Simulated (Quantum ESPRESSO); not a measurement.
# Quantum ESPRESSO run on CsNbN2 (Fd-3m, 8 atoms in the cell): self-consistent single point

Level of theory: PBEsol, PseudoDojo standard norm-conserving (PBESOL) pseudopotentials (plane waves; Quantum ESPRESSO 7.5).

Input:

```fortran
&CONTROL
 calculation = 'scf'
 prefix = 'pwscf'
 outdir = './tmp/'
 pseudo_dir = './'
 tprnfor = .true.
 tstress = .true.
/
&SYSTEM
 ibrav = 0
 nat = 8
 ntyp = 3
 ecutwfc = 85
 occupations = 'fixed'
 nbnd = 36
/
&ELECTRONS
 conv_thr = 1.0d-10
 mixing_beta = 0.4
/
ATOMIC_SPECIES
Cs   132.9055  Cs.upf
Nb    92.9064  Nb.upf
N     14.0070  N.upf
CELL_PARAMETERS {bohr}
   0.0000000000     8.4681651206     8.4681651206
   8.4681651206     0.0000000000     8.4681651206
   8.4681651206     8.4681651206     0.0000000000
ATOMIC_POSITIONS {crystal}
Cs    0.2500000000    0.2500000000    0.2500000000
Cs    0.0000000000    0.0000000000    0.0000000000
Nb    0.7500000000    0.7500000000    0.7500000000
Nb    0.5000000000    0.5000000000    0.5000000000
N     0.6250000000    0.6250000000    0.6250000000
N     0.1250000000    0.6250000000    0.6250000000
N     0.6250000000    0.6250000000    0.1250000000
N     0.6250000000    0.1250000000    0.6250000000
K_POINTS {automatic}
5 5 5  0 0 0
```

Log, with long lists cut:

```
     Message from routine setup:
     using ibrav=0 with symmetry is DISCOURAGED, use correct ibrav instead
     G-vector sticks info
     --------------------
     sticks:   dense  smooth     PW     G-vecs:    dense   smooth      PW
     Sum        3355    3355    925               128421   128421   18499

     bravais-lattice index     =            0
     lattice parameter (alat)  =      11.9758  a.u.
     unit-cell volume          =    1214.5012 (a.u.)^3
     number of atoms/cell      =            8
     number of atomic types    =            3
     number of electrons       =        64.00
     number of Kohn-Sham states=           36
     kinetic-energy cutoff     =      85.0000  Ry
     charge density cutoff     =     340.0000  Ry
     scf convergence threshold =      1.0E-10
     mixing beta               =       0.4000
     number of iterations used =            8  plain     mixing
     Exchange-correlation= PBESOL
                           (   1   4  10   8   0   0   0)

     crystal axes: (cart. coord. in units of alat)
               a(1) = (   0.000000   0.707107   0.707107 )
               a(2) = (   0.707107   0.000000   0.707107 )
               a(3) = (   0.707107   0.707107   0.000000 )

     reciprocal axes: (cart. coord. in units 2 pi/alat)
               b(1) = ( -0.707107  0.707107  0.707107 )
               b(2) = (  0.707107 -0.707107  0.707107 )
               b(3) = (  0.707107  0.707107 -0.707107 )

     ./Cs.upf
     Pseudo is Norm-conserving + core correction, Zval =  9.0
     Using radial grid of 2384 points,  8 beta functions with:

     ./Nb.upf
     Pseudo is Norm-conserving + core correction, Zval = 13.0
     Using radial grid of 1660 points,  6 beta functions with:

     ./N.upf
     Pseudo is Norm-conserving + core correction, Zval =  5.0
     Using radial grid of 1058 points,  4 beta functions with:

     atomic species   valence    mass     pseudopotential
     Cs                9.00   132.90550     Cs( 1.00)
     Nb               13.00    92.90640     Nb( 1.00)
     N                 5.00    14.00700     N ( 1.00)

     48 Sym. Ops., with inversion, found (24 have fractional translation)

   Cartesian axes

     site n.     atom                  positions (alat units)
         1        Cs     tau(   1) = (   0.3535534   0.3535534   0.3535534  )
         2        Cs     tau(   2) = (   0.0000000   0.0000000   0.0000000  )
         3        Nb     tau(   3) = (   1.0606602   1.0606602   1.0606602  )
         4        Nb     tau(   4) = (   0.7071068   0.7071068   0.7071068  )
         5        N      tau(   5) = (   0.8838835   0.8838835   0.8838835  )
         6        N      tau(   6) = (   0.8838835   0.5303301   0.5303301  )
         7        N      tau(   7) = (   0.5303301   0.5303301   0.8838835  )
         8        N      tau(   8) = (   0.5303301   0.8838835   0.5303301  )

     number of k points=    10
                       cart. coord. in units 2pi/alat
        k(    1) = (   0.0000000   0.0000000   0.0000000), wk =   0.0160000
        k(    2) = (   0.1414214   0.1414214  -0.1414214), wk =   0.1280000
        k(    3) = (   0.2828427   0.2828427  -0.2828427), wk =   0.1280000
   [... 7 lines left out ...]

     Dense  grid:   128421 G-vectors     FFT dimensions: (  72,  72,  72)

     Initial potential from superposition of free atoms

     starting charge      63.9227, renormalised to      64.0000

     Self-consistent Calculation

     iteration #  1     ecut=    85.00 Ry     beta= 0.40
     Davidson diagonalization with overlap
     ethr =  1.00E-02,  avg # of iterations =  3.3

     total energy              =    -424.16317327 Ry
     estimated scf accuracy    <       4.75309665 Ry

     iteration #  2     ecut=    85.00 Ry     beta= 0.40
     Davidson diagonalization with overlap
     ethr =  7.43E-03,  avg # of iterations =  3.8

     total energy              =    -425.41718009 Ry
     estimated scf accuracy    <       1.54433617 Ry

     iteration #  3     ecut=    85.00 Ry     beta= 0.40
     Davidson diagonalization with overlap
     ethr =  2.41E-03,  avg # of iterations =  2.1

     total energy              =    -425.65848356 Ry
     estimated scf accuracy    <       0.06369639 Ry

   [... 15 blocks of this kind left out ...]

     iteration # 19     ecut=    85.00 Ry     beta= 0.40
     Davidson diagonalization with overlap
     ethr =  2.00E-12,  avg # of iterations =  4.2

     total energy              =    -425.68554044 Ry
     estimated scf accuracy    <          1.6E-10 Ry

     iteration # 20     ecut=    85.00 Ry     beta= 0.40
     Davidson diagonalization with overlap
     ethr =  2.48E-13,  avg # of iterations =  4.9

     End of self-consistent calculation

          k = 0.0000 0.0000 0.0000 ( 16145 PWs)   bands (ev):

   -47.0301 -47.0257 -23.3492 -23.3492 -23.3492 -23.2801 -23.2801 -23.2801
   -14.6992 -14.4422  -5.5112  -4.7194  -4.7194  -4.7194  -1.6901  -1.6901
    -1.6901  -1.1681  -1.1681  -1.1681   3.5522   3.5522   3.5522   3.6255
     3.6255   4.2447   5.9344   5.9344   5.9344   7.1302   7.1302   7.1302
     8.7386   8.7386   9.6042   9.6719

          k = 0.1414 0.1414-0.1414 ( 16088 PWs)   bands (ev):

   -47.0298 -47.0260 -23.3506 -23.3506 -23.3463 -23.2831 -23.2787 -23.2787
   -14.6811 -14.4604  -5.4771  -4.7789  -4.7181  -4.7181  -1.7408  -1.7408
    -1.7010  -1.1211  -1.1211  -1.0936   3.5773   3.5773   3.5789   3.7991
     3.7991   4.2114   5.6160   5.7653   5.7653   6.6395   6.6395   7.1348
     9.0604   9.0604  10.0885  10.1143

   [... 8 blocks of this kind left out ...]

     highest occupied, lowest unoccupied level (ev):     7.1423    8.7386

!    total energy              =    -425.68554044 Ry
     estimated scf accuracy    <          2.8E-11 Ry

     The total energy is the sum of the following terms:
     one-electron contribution =    -180.34927444 Ry
     hartree contribution      =     115.34456264 Ry
     xc contribution           =    -103.12149404 Ry
     ewald contribution        =    -257.55933460 Ry

     convergence has been achieved in  20 iterations

     Forces acting on atoms (cartesian axes, Ry/au):

     atom    1 type  1   force =    -0.00000000    0.00000000    0.00000000
   [... zero for the other atoms too ...]

     Total force =     0.000000     Total SCF correction =     0.000000

          total   stress  (Ry/bohr**3)                   (kbar)     P=      -31.70
  -0.00021547  -0.00000000  -0.00000000          -31.70       -0.00       -0.00
  -0.00000000  -0.00021547  -0.00000000           -0.00      -31.70       -0.00
  -0.00000000  -0.00000000  -0.00021547           -0.00       -0.00      -31.70

   JOB DONE.
```

The run converged in 20 iterations.

The starting cell comes from a database of computed structures (which also holds hypothetical and non-ambient phases and stackings), without a prior relaxation at this level. With a pressure of about -3 GPa the cell is away from its equilibrium volume at this level.

Cost on one core of a shared machine: roughly 7 min.
